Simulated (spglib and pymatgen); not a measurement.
PrAs₂Au: orthorhombic, a = 5.8624 Å, b = 20.8464 Å, c = 5.8243 Å, α = 90.00°, β = 90.00°, γ = 90.00°.

Q: Give the spacings of the planes (223) and (-2 3 2) and the angle between them.

A: d(223) = 1.599 Å, d(-2 3 2) = 1.980 Å, angle between normals 76.4°; both lie in the zone [-1 -2 2].

Q: Compute d for (010) and (2 -1 3) and their interplanar angle.

A: d(010) = 20.846 Å, d(2 -1 3) = 1.614 Å, angle between normals 94.4°; both lie in the zone [3 0 -2].

Q: Give the spacings of the planes (203) and (-1 2 0) and the angle between them.

A: d(203) = 1.619 Å, d(-1 2 0) = 5.110 Å, angle between normals 118.8°; both lie in the zone [-6 -3 4].

The structure is the DFT-relaxed one (GGA, GGA+U or r2SCAN) of Materials Project entry mp-1196164. Worked out with spglib and pymatgen to 0.01 Å.
